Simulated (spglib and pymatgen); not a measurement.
Simulated powder pattern, Cu Kα1, λ = 1.54056 Å (kinematic, ideal powder, no thermal factors, no anomalous dispersion; the 14 strongest lines at most, above 1 %, up to 2θ = 90°):

| 2θ (°) | I/Imax (%) |
|---|---|
| 31.92 | 10 |
| 33.37 | 71 |
| 33.40 | 100 |
| 36.04 | 25 |
| 36.51 | 22 |
| 39.70 | 18 |
| 40.36 | 45 |
| 43.81 | 12 |
| 44.50 | 15 |
| 55.21 | 14 |
| 57.90 | 12 |
| 63.08 | 9.3 |
| 63.15 | 19 |
| 68.97 | 12 |

Question: Which structure gives this pattern?
(A) TbAgSn2, P4/mmm (No. 123), a = b = 4.6283 Å, c = 4.3882 Å, α = β = γ = 90.00°
(B) Tb2Sn2O7, Fd-3m, origin choice 1 (No. 227), a = b = c = 10.4223 Å, α = β = γ = 90.00°
(C) Tb2Si5Rh3, C2/c (No. 15), a = 11.0834 Å, b = 11.7819 Å, c = 5.6684 Å, α = γ = 90.00°, β = 118.21°
(D) Tb2Sn5Rh3, Cmc2₁ (No. 36), a = 4.4657 Å, b = 26.5171 Å, c = 7.2421 Å, α = β = γ = 90.00°

Answer: D, Tb2Sn5Rh3, Cmc2₁ (No. 36), a = 4.4657 Å, b = 26.5171 Å, c = 7.2421 Å, α = β = γ = 90.00°

Other candidates: Tb2Sn2O7, DFT-relaxed, Materials Project mp-4991; TbAgSn2, DFT-relaxed, Materials Project mp-1217615; Tb2Si5Rh3, DFT-relaxed, Materials Project mp-12879.

The structure is the DFT-relaxed one (GGA, GGA+U or r2SCAN) of Materials Project entry mp-1189471. Analysis: spglib and pymatgen, 0.01 Å.
